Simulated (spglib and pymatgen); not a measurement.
Space group P6₃/mmc (No. 194); a = b = 3.0270 Å, c = 12.4831 Å, α = β = 90.00°, γ = 120.00°

| atom | site | symmetry | x | y | z |
|---|---|---|---|---|---|
| Fe | 2a | -3m. | 0.0000 | 0.0000 | 0.0000 |
| Ag | 2c | -6m2 | 0.3333 | 0.6667 | 0.2500 |
| O | 4f | 3m. | 0.3333 | 0.6667 | 0.0832 |

Task: Describe the stacking of atomic layers parallel to (101) and the surface mesh of an ideal cut.

Result: Surface mesh 3.027 Å × 12.845 Å, angle 96.8°, area 38.61 Å². The stacking repeats (up to a lateral shift) every 2.565 Å. Layers (atoms within 0.1 Å grouped), per mesh:

```tsv
layer	height (Å)	atoms	formal charge	gap to next (Å)
1	0.00	O	-2	0.43
2	0.43	O Ag	-1	0.21
3	0.64	Fe	+3	0.21
4	0.86	Ag O	-1	0.43
5	1.28	O	-2	0.64
6	1.92	Fe	+3	0.64
```

With formal charges Fe +3, Ag +1, O -2: every repeat unit of whole layers carries a dipole, Tasker type III (polar); the ideal cut needs charge compensation.

Coordinates from mp-18966 of the Materials Project (computed, not measured). Worked out with spglib and pymatgen to 0.01 Å.
